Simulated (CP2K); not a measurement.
CP2K 2026.2, DFT, PBE, Gaussian and plane waves, DZVP-MOLOPT bases, GTH-PBE potentials: diamond-structure Si, atoms displaced (Si64), 64 atoms. Basis and mesh were picked for this test and aren't claimed converged.

```json
{
  "cell": "10.86, 10.86, 10.86 Å; 90, 90, 90°",
  "distance_to_the_nearest_atom": "2.25 to 2.37 Å",
  "task": "scf",
  "basis": "Si=DZVP-MOLOPT-SR-GTH-q4",
  "GLOBAL/RUN_TYPE": "ENERGY_FORCE",
  "GLOBAL/PRINT_LEVEL": "LOW",
  "QS/METHOD": "GPW",
  "QS/EPS_DEFAULT": "1e-12",
  "MGRID/CUTOFF": "280 Ry",
  "MGRID/REL_CUTOFF": "50 Ry",
  "SCF/EPS_SCF": "1e-06",
  "SCF/OUTER_SCF/EPS_SCF": "1e-06",
  "GLOBAL/PREFERRED_DIAG_LIBRARY": "ELPA (default)",
  "SCF/OT/ALGORITHM": "STRICT (default)",
  "MGRID/NGRIDS": "4 (default)",
  "basis_functions": "832"
}
```

It runs on a single node (AMD EPYC (Zen 5), 96 cores on 1 socket, no SMT, 12 L3 cache groups).

Each time is the median wall time of two to five repeats, run one at a time on the otherwise empty machine; start-up is included. Processes are pinned to neighbouring cores unless said otherwise. The build: conda-forge: MPICH, OpenMP, OpenBLAS, FFTW, ScaLAPACK, ELPA, COSMA, DBCSR on BLAS; another build can shift the numbers. Scratch files lie in a memory file system.

All on 32 ranks. Base settings, kept where nothing else is said: SCF/SCF_GUESS = ATOMIC, SCF/MAX_SCF = 25, SCF/OT/MINIMIZER = DIIS, SCF/OT/PRECONDITIONER = FULL_SINGLE_INVERSE, SCF/OUTER_SCF/MAX_SCF = 12, SCF/OT/PRECOND_SOLVER = DEFAULT (default), SCF/OT/N_HISTORY_VEC = 7 (default) (SCF/OT/ENERGY_GAP not set). The settings tried:
- SCF/SCF_GUESS = CORE
- SCF/OT/MINIMIZER = BROYDEN, SCF/OT/PRECONDITIONER = FULL_ALL
- SCF/MAX_SCF = 5, SCF/OUTER_SCF/MAX_SCF = 60
- SCF/OT/PRECONDITIONER = FULL_ALL, SCF/OT/ENERGY_GAP = 0.1
- SCF/OT/MINIMIZER = CG, SCF/OT/PRECONDITIONER = FULL_ALL
- SCF/OT/PRECONDITIONER = FULL_ALL
- SCF/MAX_SCF = 300, SCF/OUTER_SCF/MAX_SCF = 1
- SCF/OT/MINIMIZER = SD, SCF/OT/PRECONDITIONER = FULL_ALL
- SCF/OT/N_HISTORY_VEC = 3
- SCF/OT/PRECOND_SOLVER = INVERSE_UPDATE
- the base settings
- SCF/OT/PRECONDITIONER = FULL_SINGLE
- SCF/MAX_SCF = 10, SCF/OUTER_SCF/MAX_SCF = 30

**Question.** Name the extremes: fewest SCF steps (line-search steps included), shortest time, and any that don't converge.

**Answer.** Fewest SCF steps (line-search steps included), with those close behind: SCF/OT/PRECONDITIONER = FULL_ALL (44); SCF/MAX_SCF = 10, SCF/OUTER_SCF/MAX_SCF = 30 (44); SCF/MAX_SCF = 5, SCF/OUTER_SCF/MAX_SCF = 60 (46); SCF/OT/PRECONDITIONER = FULL_ALL, SCF/OT/ENERGY_GAP = 0.1 (48). Shortest time: SCF/MAX_SCF = 10, SCF/OUTER_SCF/MAX_SCF = 30, 7.1 s; level within 8 % or the scatter of repeats: SCF/OT/PRECONDITIONER = FULL_ALL; SCF/MAX_SCF = 5, SCF/OUTER_SCF/MAX_SCF = 60. All converged.

```csv
setting,SCF steps (line-search steps included),wall time
"SCF/MAX_SCF = 10, SCF/OUTER_SCF/MAX_SCF = 30",44,7.1 s
SCF/OT/PRECONDITIONER = FULL_ALL,44,7.2 s
"SCF/MAX_SCF = 5, SCF/OUTER_SCF/MAX_SCF = 60",46,7.4 s
"SCF/OT/PRECONDITIONER = FULL_ALL, SCF/OT/ENERGY_GAP = 0.1",48,7.7 s
SCF/OT/PRECOND_SOLVER = INVERSE_UPDATE,50,7.9 s
the base settings,53,8.3 s
"SCF/OT/MINIMIZER = BROYDEN, SCF/OT/PRECONDITIONER = FULL_ALL",54,8.6 s
SCF/OT/N_HISTORY_VEC = 3,58,8.9 s
"SCF/OT/MINIMIZER = CG, SCF/OT/PRECONDITIONER = FULL_ALL",80,9.4 s
SCF/OT/PRECONDITIONER = FULL_SINGLE,65,9.8 s
SCF/SCF_GUESS = CORE,84,12 s
"SCF/OT/MINIMIZER = SD, SCF/OT/PRECONDITIONER = FULL_ALL",152,17 s
"SCF/MAX_SCF = 300, SCF/OUTER_SCF/MAX_SCF = 1",133,19 s
```
